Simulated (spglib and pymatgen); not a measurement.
Simulated powder pattern, Cu Kα, λ = 1.54184 Å (kinematic, ideal powder, no thermal factors, no anomalous dispersion; the 14 strongest lines at most, above 1 %, up to 2θ = 90°):

| 2θ (°) | I/Imax (%) |
|---|---|
| 24.65 | 22 |
| 35.47 | 37 |
| 36.25 | 100 |
| 36.32 | 40 |
| 39.84 | 12 |
| 41.71 | 16 |
| 43.34 | 31 |
| 43.51 | 42 |
| 57.79 | 21 |
| 60.06 | 11 |
| 61.71 | 9.5 |
| 70.49 | 18 |
| 74.86 | 12 |
| 78.48 | 9.0 |

To which candidate does the pattern belong?
(A) ErNiGe, Pnma (No. 62), a = 6.8128 Å, b = 4.1758 Å, c = 7.1957 Å, α = β = γ = 90.00°
(B) ErNiGe2, Cmcm (No. 63), a = 4.0748 Å, b = 16.6857 Å, c = 4.1871 Å, α = β = γ = 90.00°
(C) Ni2GeO4, Fd-3m, origin choice 1 (No. 227), a = b = c = 8.2210 Å, α = β = γ = 90.00°
(D) Sr(NiGe)2, I4/mmm (No. 139), a = b = 4.1552 Å, c = 10.3284 Å, α = β = γ = 90.00°

A, ErNiGe, Pnma (No. 62), a = 6.8128 Å, b = 4.1758 Å, c = 7.1957 Å, α = β = γ = 90.00°

Other candidates: Sr(NiGe)2, DFT-relaxed, Materials Project mp-3207; ErNiGe2, DFT-relaxed, Materials Project mp-1078651; Ni2GeO4, DFT-relaxed, Materials Project mp-22638.

Coordinates from mp-20676 of the Materials Project (computed, not measured). (spglib and pymatgen; tolerance 0.01 Å.)
